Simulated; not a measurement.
The crystal is HfSeS (1T monolayer).

The cell holds 3 atoms: 1 Hf, 1 S and 1 Se. Its edges and angles: a = 3.681 Å, b = 3.681 Å, c = 29.300 Å, α = 90.0°, β = 90.0°, γ = 120.0°. Vacuum lies along c.

```
Hf S Se
1.0
     3.68145    0.00000    0.00000
    -1.84072    3.18823    0.00000
     0.00000    0.00000   29.30000
Hf S Se
1 1 1
Direct
  0.00000 0.00000 0.50396
  0.33333 0.66667 0.55168
  0.66667 0.33333 0.44832
```

The structure was relaxed with PBE-D3(BJ). In the band run's own cell and settings the largest force is 0.08 eV/Å. The runs that relaxed it are not among those shown. Spin-orbit coupling is left out unless a run names it.

Gaps computed with an electronic-structure code without a self-energy: PBE 0.74 eV and PBE+SOC 0.62 eV.

What gap should G0W0 on PBE give (6×6×1 mesh, 507 empty bands, screening to 75 eV, PAW set soft_1 files)?

About 1.71 eV: on its mesh the run moves the gap from 0.74 eV by +0.96 eV. Spin-orbit coupling is not in that value; its −0.13 eV at the PBE level would bring it to about 1.58 eV. Bands and cutoff are finite, so the gap is not at the basis limit. The miss can reach some tenths of an eV and take either sign; the mesh is an error of its own. The mesh in the plane is coarse for a sheet; gap and any exciton binding can still move on denser ones. The many-body steps are scalar-relativistic: spin-orbit coupling is not in them.

Measured cost of this study's runs, whether or not they are used above (HfSeS, 3 atoms, k-mesh 6×6×1, cutoff 420 eV), all on 4 threads of Arm Neoverse V2, shared host:

| run | level | empty bands | screening cutoff | frequencies | wall time |
| --- | --- | --- | --- | --- | --- |
| SCF and bands | PBE | – | – | – | 6.5 s |
| G0W0 | PBE | 507 | 75 eV | contour deformation | 5.8 min |
| SCF and bands | PBE, spin-orbit | – | – | – | 20 s |

[Paths, hosts, dates, memory and timing lines, banners, echoed tables and standing remarks are left out of the program output.]

[Logs are printed without paths, hosts, clocks, repeated set-up lines and the standing remarks that a program may print on its own settings, such as how far it seeks lower states.]

[Runs of the session that timed out or met a known fault of the program may be left out.]

[Cells called generated may have been cut or substituted from an entry of the Crystallography Open Database or the Materials Project.]

[Hosts, paths, dates, database ids (printed as entryN), source tags and the programs' standing remarks are cut or masked in the printed files.]
